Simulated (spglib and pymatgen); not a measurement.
```cif
data_O14Ru4Tm4
_chemical_formula_sum 'Tm4 Ru4 O14'
_space_group_name_H-M_alt 'P 1'
_space_group_IT_number 1
_cell_length_a 7.16438
_cell_length_b 7.16438
_cell_length_c 7.16438
_cell_angle_alpha 60.000
_cell_angle_beta 60.000
_cell_angle_gamma 60.000
loop_
_space_group_symop_operation_xyz
  'x, y, z'
loop_
_atom_site_label
_atom_site_type_symbol
_atom_site_fract_x
_atom_site_fract_y
_atom_site_fract_z
_atom_site_occupancy
Tm1 Tm 0.12500 0.12500 0.62500 1
Tm2 Tm 0.12500 0.62500 0.12500 1
Tm3 Tm 0.12500 0.12500 0.12500 1
Tm4 Tm 0.62500 0.12500 0.12500 1
Ru1 Ru 0.62500 0.62500 0.62500 1
Ru2 Ru 0.12500 0.62500 0.62500 1
Ru3 Ru 0.62500 0.62500 0.12500 1
Ru4 Ru 0.62500 0.12500 0.62500 1
O1 O 0.53740 0.53740 0.96260 1
O2 O 0.28740 0.28740 0.71260 1
O3 O 0.96260 0.96260 0.53740 1
O4 O 0.71260 0.71260 0.28740 1
O5 O 0.96260 0.53740 0.53740 1
O6 O 0.71260 0.28740 0.28740 1
O7 O 0.53740 0.96260 0.96260 1
O8 O 0.28740 0.71260 0.71260 1
O9 O 0.53740 0.96260 0.53740 1
O10 O 0.28740 0.71260 0.28740 1
O11 O 0.96260 0.53740 0.96260 1
O12 O 0.71260 0.28740 0.71260 1
O13 O 0.00000 0.00000 0.00000 1
O14 O 0.25000 0.25000 0.25000 1
```

Task: Reduce this cell to its standard setting and name the space group.

Result: Cubic, point group m-3m, Pearson symbol cF88; the primitive cell holds 22 atoms. Sites, in one of the equivalent choices of origin:

Space group Fd-3m, origin choice 1 (No. 227); a = 10.132 Å, b = 10.132 Å, c = 10.132 Å, α = 90.00°, β = 90.00°, γ = 90.00°

```csv
atom,site,symmetry,x,y,z
Tm,16d,.-3m,0.6250,0.6250,0.6250
Ru,16c,.-3m,0.1250,0.1250,0.1250
O,48f,2.mm,0.0000,0.0000,0.2126
O,8b,-43m,0.5000,0.5000,0.5000
```

Structure: Materials Project mp-555716, relaxed with DFT. Analysis: spglib and pymatgen, 0.01 Å.
